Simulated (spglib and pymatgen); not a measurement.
Space group Pnma (No. 62); a = 10.3672 Å, b = 8.2377 Å, c = 5.4440 Å, α = β = γ = 90.00°

```json
[
 {"atom": "Cs", "site": "4c", "symmetry": ".m.", "x": "0.3681", "y": "0.2500", "z": "0.3392"}
]
```

Decompose the zone-centre vibrations into irreducible representations and say which are IR or Raman active.

Point group mmm, 4 atoms in the primitive cell, 12 modes. Γ = 2Ag + B1g + 2B2g + B3g + Au + 2B1u + B2u + 2B3u. Acoustic: B1u + B2u + B3u. IR active: B1u + B3u. Raman active: 2Ag + B1g + 2B2g + B3g. Silent: Au. (Labels as in phonopy's character tables, standard setting.)

Can this crystal be polar, piezoelectric or chiral, and how many independent tensor components has it?


| Property | Result |
|---|---|
| Point group | mmm |
| Centre of inversion | yes |
| Chiral (Sohncke) group | no |
| Spontaneous polarisation | forbidden |
| Dielectric tensor | 3 independent; non-zero ε11, ε22, ε33 |
| Piezoelectric tensor | all zero |
| Elastic tensor | 9 independent; non-zero C11, C12, C13, C22, C23, C33, C44, C55, C66 |

(Cartesian frame: a along x, b in the xy plane; Voigt indices.)

The structure is the DFT-relaxed one (GGA, GGA+U or r2SCAN) of Materials Project entry mp-1007976. By spglib and pymatgen, symprec 0.01 Å.
